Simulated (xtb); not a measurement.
Someone meant to run GFN2-xTB in xtb 6.7.1 on C7H15Te, charge +1, singlet, geometry from GFN2-xTB (a state made from the parent by changing its charge), atoms displaced at random by about 0.06 Å a coordinate.

Here is a job for xtb.
```
$ xtb mol.xyz --gfn 2 --chrg 1 --uhf 0 --hess --json

# file mol.xyz
23

C      1.55253468     1.99958215    -0.08717537
C      1.76243598     0.57148756     0.18622561
C      3.16278803     0.04274462     0.19334177
Te     0.26772662    -0.71419990     0.00330920
C     -1.65171098     0.34346316    -0.20370686
C     -1.67512998     1.17872797    -1.51590383
C     -2.72354153    -0.76690928    -0.42111200
C     -1.93223140     1.10003839     1.14602099
H      0.67607448     2.42338387     0.37781067
H      1.67704732     2.34216506    -0.99891723
H      2.49111094     2.57633642     0.40052905
H      3.80928408     0.46806668    -0.48280546
H      3.55713398     0.35840039     1.30525643
H      3.13240791    -0.96353808     0.23027235
H     -1.39164221     0.63237221    -2.25775203
H     -0.88487375     2.02984868    -1.31996735
H     -2.61414810     1.61682884    -1.56051679
H     -2.66318093    -1.39223106     0.52199761
H     -3.75602464    -0.43662212    -0.40332131
H     -2.38296014    -1.27403480    -1.19295976
H     -2.99052450     1.63574583     0.90744094
H     -1.98872538     0.45864007     1.92987919
H     -1.29484697     1.94684491     1.29324093
```

It wrote (shortened):

```
   ID    Z sym.   atoms
    1    6 C      1-3, 5-8
    2   52 Te     4
    3    1 H      9-23

           -------------------------------------------------
          |                Calculation Setup                |
           -------------------------------------------------

           -------------------------------------------------
          |                 G F N 2 - x T B                 |
           -------------------------------------------------

          ...................................................
          :                      SETUP                      :
          :.................................................:
          :  # basis functions                  53          :
          :  # atomic orbitals                  52          :
          :  # shells                           32          :
          :  # electrons                        48          :
          :  max. iterations                   250          :
          :  Hamiltonian                  GFN2-xTB          :
          :  restarted?                      false          :
          :  GBSA solvation                  false          :
          :  PC potential                    false          :
          :  electronic temp.          300.0000000     K    :
          :  accuracy                    1.0000000          :
          :  -> integral cutoff          0.2500000E+02      :
          :  -> integral neglect         0.1000000E-07      :
          :  -> SCF convergence          0.1000000E-05 Eh   :
          :  -> wf. convergence          0.1000000E-03 e    :
          :  Broyden damping             0.4000000          :
          :  net charge                          1          :
          :  unpaired electrons                  0          :
          ...................................................

 iter      E             dE          RMSdq      gap      omega  full diag
   1    -25.2882267 -0.252882E+02  0.389E+00    3.50       0.0  T
   2    -23.5510544  0.173717E+01  0.744E+00    2.95       1.0  T
   3    -25.5346619 -0.198361E+01  0.220E+00    2.51       1.0  T
   4    -25.5941172 -0.594554E-01  0.978E-01    2.38       1.0  T
   5    -25.5798313  0.142859E-01  0.972E-01    2.26       1.0  T
   6    -25.5936554 -0.138240E-01  0.429E-01    2.29       1.0  T
   7    -25.5951203 -0.146494E-02  0.256E-01    2.29       1.0  T
   8    -25.5955554 -0.435052E-03  0.838E-02    2.33       1.0  T
   9    -25.5955967 -0.413558E-04  0.465E-02    2.31       1.0  T
[...]
         :: total energy             -25.176211430349 Eh    ::
[...]
       6    284.20    -0.44969 ( 99.90%)    -0.54175 (  0.10%)    -0.44978
   ------------------------------------------------------------------------

   temp. (K)  partition function   enthalpy   heat capacity  entropy
                                   cal/mol     cal/K/mol   cal/K/mol   J/K/mol
 298.15  VIB   66.7                 3486.152     25.662     19.977
         ROT  0.758E+06              888.752      2.981     29.886
         INT  0.505E+08             4374.905     28.643     49.863
         TR   0.330E+28             1481.254      4.968     42.140
         TOT                        5856.1586    33.6113    92.0025   384.9386

       T/K    H(0)-H(T)+PV         H(T)/Eh          T*S/Eh         G(T)/Eh
   ------------------------------------------------------------------------
    298.15    0.933238E-02    0.201701E+00    0.437134E-01    0.157987E+00
   ------------------------------------------------------------------------

         :::::::::::::::::::::::::::::::::::::::::::::::::::::
         ::                  THERMODYNAMIC                  ::
         :::::::::::::::::::::::::::::::::::::::::::::::::::::
         :: total free energy         -25.018224282451 Eh   ::
         ::.................................................::
         :: total energy              -25.176211430382 Eh   ::
         :: zero point energy           0.192368134916 Eh   ::
         :: G(RRHO) w/o ZPVE           -0.034380986984 Eh   ::
         :: G(RRHO) contrib.            0.157987147932 Eh   ::
         :::::::::::::::::::::::::::::::::::::::::::::::::::::
imag cut-off (cm-1) :    5.00
 found            9  significant imaginary frequencies
 writing imag mode distorted coords to xtbhess.xyz
 for further optimization.

           -------------------------------------------------
          | TOTAL ENERGY              -25.176211430382 Eh   |
          | TOTAL ENTHALPY            -24.974510912735 Eh   |
          | TOTAL FREE ENERGY         -25.018224282451 Eh   |
          | GRADIENT NORM               0.356514740403 Eh/α |
          | HOMO-LUMO GAP               2.313901276940 eV   |
           -------------------------------------------------
########################################################################
[WARNING] Runtime exception occurred
-1- hessian_numhess: Hessian on incompletely optimized geometry!
########################################################################

normal termination of xtb
```

Find the mistake and give the fix.

--hess was run on a geometry that wasn't optimised. The run ends without an error, but with the wrong result: -25.17621 Eh against -25.26571 Eh for the correct input (56.16 kcal/mol). Signs: gap 2.31 eV in place of 2.29 eV; gradient norm 0.357 Eh/bohr in place of 0.001 Eh/bohr. Mend: use --ohess.
```diff
-$ xtb mol.xyz --gfn 2 --chrg 1 --uhf 0 --hess --json
+$ xtb mol.xyz --gfn 2 --chrg 1 --uhf 0 --ohess --json
```
